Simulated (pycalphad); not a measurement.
Phase fractions of Al-34.1Li (at.%)

All values are pycalphad results on the COST 507 light-alloy database (1999) (1 atm), not direct measurements. These are 1990s assessments: newer ones move some temperatures and phases. Phase fractions are per mole of atoms. Kinetics are ignored, which matters at the lower temperatures.

```csv
T (K),LIQUID,ALLI,FCC_A1
950,1.000,-,-
900,0.744,0.256,-
850,-,0.615,0.385
800,-,0.638,0.362
750,-,0.657,0.343
700,-,0.673,0.327
650,-,[?],[?]
600,-,0.695,0.305
550,-,0.702,0.298
500,-,0.707,0.293
450,-,[?],[?]
400,-,0.713,0.287
350,-,0.712,0.288
```

Some entries are withheld; supply them.


- 650, ALLI: 0.685
- 650, FCC_A1: 0.315
- 450, ALLI: 0.711
- 450, FCC_A1: 0.289

Database names, with the compositions (at.%) that they take in these runs: ALLI: Al 52-54 Li 46-48. FCC_A1 is fcc.
